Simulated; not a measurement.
Species: C3H7Se (charge 0, doublet). It need not be the lowest isomer of its formula. 
Coordinates optimised at B3LYP-D3(BJ)/def2-TZVP:
```
C
H 1 1.0895
H 1 1.0896 2 107.97
C 1 1.5191 2 112.07 3 123.58
H 4 1.0901 1 111.13 2 60.91
H 4 1.0904 5 107.90 1 -122.07
H 4 1.0935 5 108.11 6 -116.89
Se 1 1.9730 2 106.52 3 -111.73
C 8 1.8531 1 98.54 2 -54.14
H 9 1.0786 8 117.53 1 -176.19
H 9 1.0797 10 120.51 8 165.02
```
Charge 0, spin multiplicity 2.

Total electronic energies in hartree. Valence correlation only, unless marked. UHF or UKS for open shells. No spin-orbit coupling. Frozen are the shells of the preceding noble gas and the d and f shells that filled before the atom's block. No relativistic terms. Basis-set limits of correlation are two-point, X^-3; Hartree-Fock from the larger set. [CCSD(T)-MP2]/basis is that difference in the basis named.

```csv
level,program,energy (Eh)
SVWN5/def2-TZVPD,unnamed code,-2515.52741
PBE-D3(BJ)/def2-TZVPD,unnamed code + dftd3,-2519.54772
BLYP/def2-TZVPD,unnamed code,-2520.03490
revPBE-D3(BJ)/def2-TZVPD,unnamed code + dftd3,-2519.85838
PBE0/6-31G*,unnamed code,-2519.29651
PBE0/def2-TZVP,unnamed code,-2519.63622
BHLYP/def2-TZVPD,unnamed code,-2519.97752
HSE06-D4/def2-TZVPD,unnamed code + dftd4,-2519.63892
B2PLYP-D4/def2-TZVPD,unnamed code + dftd4,-2519.53708
MP2/aug-cc-pVDZ,unnamed code,-2518.00913
"RI-MP2/CBS(cc-pVTZ,cc-pVQZ)",unnamed code,-2518.3075
SCS-MP2/6-31G,unnamed code,-2517.37965
SCS-MP2/aug-cc-pVDZ,unnamed code,-2518.00731
SCS-MP2/cc-pVTZ,unnamed code,-2518.22147
"RI-MP2/CBS(cc-pVTZ,cc-pVQZ)+[CCSD(T)-MP2]/cc-pVTZ",unnamed code,-2518.3892
```

Totals of different functionals don't rank their quality; only differences between species are comparable.
